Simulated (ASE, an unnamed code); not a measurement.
One thermal frame of Al, cell Al108, first heated far above this temperature, then brought to it [in the CHGNet run: it was liquid; mean temperature 1009 K (target 1010 K); density 2.34 g/cm³, volume +15 % from the start crystal's; mean pressure 0.8 GPa against a target of 0], 1010 K, computed in the unnamed code (plane waves, PAW) at several levels on the same positions and k-sampling (one point, (1/4, 1/4, 1/4)); no spin polarisation or spin-orbit coupling.

The frame comes from MD with CHGNet (ASE). The base level is PBE (cutoff 420 eV), whose static pressure on this k-sampling is -0.3 GPa. On the run's last frame a denser k-mesh moved the forces by 0.060 eV/Å rms, the static pressure by -0.05 GPa and the free energy by -5 meV/atom, which is about how far such values are converged. That check is the base level's. Differences between levels on one k-sampling err less than the absolute values. Cutoffs of the other levels: 500 eV for r2SCAN, the files' default (420 eV for most) otherwise. Volume per atom 19.14 Å³.

```json
[
 {"level": "PBE", "static pressure less the base's (GPa)": "0", "rms force change from the base (eV/Å)": "0", "cost": "(base)"},
 {"level": "r2SCAN", "static pressure less the base's (GPa)": "…", "rms force change from the base (eV/Å)": "0.04", "cost": "about 3 core-minutes (a rough figure)"}
]
```

Q: Fill in the missing entries.

A: 
- r2SCAN, static pressure less the base's (GPa): -1.8

The unnamed code is a quantum-chemistry and plane-wave program.
